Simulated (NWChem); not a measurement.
|  | SMILES | formula | geometry optimised at |
|---|---|---|---|
| A | [OH][GeH2][OH] | GeH4O2 | B3LYP/6-31G* (spherical d) |
| B | C=C(F)[SiH3] | C2H5FSi | PBE0/def2-SVP |
| C | BrC(=C)[SiH3] | C2H5BrSi | PBE0/def2-SVP |
| D | C([SiH3])(Cl)=C | C2H5ClSi | PBE0/def2-SVP |

Rank by static isotropic polarisability, lowest first, as NWChem gives it at PBE0/def2-SVPD. Flexible species stand in one conformer each, which need not be the lowest.

A (40.1 bohr³), B (54.7 bohr³), D (67.8 bohr³), C (75.5 bohr³)
